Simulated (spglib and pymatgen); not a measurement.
Space group I4/mmm (No. 139); a = b = 8.6719 Å, c = 5.0307 Å, α = β = γ = 90.00°

| atom | site | symmetry | x | y | z |
|---|---|---|---|---|---|
| Yb | 2a | 4/mmm | 0.0000 | 0.0000 | 0.0000 |
| Al | 8i | m2m. | 0.0000 | 0.3381 | 0.0000 |
| Al | 8j | m2m. | 0.0000 | 0.2248 | 0.5000 |
| Fe | 8f | ..2/m | 0.2500 | 0.2500 | 0.2500 |

All Yb atoms are moved by 0.15 Å along [110], the rest is kept.

Problem. Give the symmetry of the changed crystal and its independent sites.

Solution. Orthorhombic, point group mm2 (order 4, from 16), Pearson symbol oF52. (No energy is implied.) Sites in one of the equivalent settings:

Space group Fmm2 (No. 42); a = 5.031 Å, b = 12.264 Å, c = 12.264 Å, α = 90.00°, β = 90.00°, γ = 90.00°

```
atom  site  symmetry       x       y       z
----  ----  --------  ------  ------  ------
Yb      4a       mm2  0.0000  0.0000  0.0122
Al      8c       m..  0.0000  0.1691  0.1691
Al      8c       m..  0.0000  0.3309  0.3309
Al      8c       m..  0.5000  0.3876  0.3876
Al      8c       m..  0.5000  0.1124  0.1124
Fe      8d       .m.  0.2500  0.0000  0.2500
Fe      8b       ..2  0.2500  0.2500  0.0000
```

The structure is the DFT-relaxed one (GGA, GGA+U or r2SCAN) of Materials Project entry mp-1104202. Analysis: spglib and pymatgen, 0.01 Å.
